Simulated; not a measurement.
The compound is WS2 (1T sheet).

The cell holds 3 atoms: 1 W and 2 S. Cell: a = 3.205 Å, b = 3.205 Å, c = 29.617 Å, α = 90.0°, β = 90.0°, γ = 120.0°. Vacuum lies along c.

```xyz
3
Lattice="0.0000 2.2664 2.2664 2.2664 -2.2664 0.0000 17.0995 17.0995 -17.0995" Properties=species:S:1:pos:R:3
W     5.4584    5.4584   -5.4584
S     7.8816    5.6152   -5.6152
S     5.3017    5.3017   -3.0353
```

The structure was relaxed with PBE. The structure was generated from a model, not taken from a measurement. The runs that relaxed it are not among those shown. The program's search for lower electronic states was switched off, so nothing shows that the state found is the lowest. Spin-orbit coupling is left out unless a run names it. PAW set soft_2, made with PBE.

A constrained-RPA run (non-magnetic PBE; W d + anion p, bands v7 to c4, 6×6×1 mesh, medium accuracy) builds 11 functions on bands 12 eV wide, with 14.0 electrons in the window. The bare on-site interaction is 12.1 eV and the bare J 0.45 eV.

Question: Estimate U, U′ and J.

On the W d shell, U = 6.11 eV (50 % of the bare value), U′ = 5.38 eV, J = 0.34 eV.

The parent state is non-magnetic and the interaction static (zero frequency); U depends on the window and the orbitals, so it belongs to this model alone. Spin-orbit coupling, which is strong for atoms this heavy, is left out. A window that holds the anion p bands defines a model with explicit ligands; its U belongs to that model and is not the U of DFT+U.

Measured cost: 5.5 min on 4 threads of Arm Neoverse V1, shared host (SCF and constrained RPA, PBE, WS2, 3 atoms, k-mesh 12×12×1, cutoff 420 eV, screening k-mesh 6×6×1).

[Paths, hosts, dates, memory and timing lines, banners, echoed tables and standing remarks are left out of the program output.]

[Logs are printed without paths, hosts, clocks, repeated set-up lines and the standing remarks that a program may print on its own settings, such as how far it seeks lower states.]

[Runs of the session that timed out or met a known fault of the program may be left out.]

[Hosts, paths, dates, database ids (printed as entryN), source tags and the programs' standing remarks are cut or masked in the printed files.]
